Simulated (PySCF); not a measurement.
Gas-phase reaction: Na2O + 2 H = 2 Na + H2O

Method: PySCF energies plus ideal-gas RRHO corrections (1 bar). The comparison is the NASA 1993 polynomial table, which mixes measured and estimated data. After a fit of one offset per element over all species, the range-separated, M06-2X, PBE0/def2-QZVP and CCSD(T)/def2-TZVPP enthalpies, where run, lie to one side of the table for Na2O (+27 kJ/mol): a fault of the table's entry, another state or a shared error of the levels is possible; this was not checked at source. † marks an energy on the PBE0/def2-TZVP geometry and frequencies. CCSD(T) freezes the core. Open shells (unrestricted): H (multiplicity 2), Na (multiplicity 2); the rest are closed-shell singlets. B3LYP is the form with VWN-RPA correlation. For Na the outer core is correlated in a valence basis, which is rough. CCSD(T) isn't extrapolated to the basis-set limit. The table's entry may be an old estimate for Na2O (not checked at source). Warning, large T1 diagnostic: Na2O (CCSD(T)/def2-TZVPP†).

B3LYP/def2-TZVP† gives ΔH°(298 K) = -447.3 kJ.

Task: What does CCSD(T)/def2-TZVPP† give, and where does the table lie?

Result: CCSD(T)/def2-TZVPP†: -460.5 kJ. Table: -421.8 kJ.
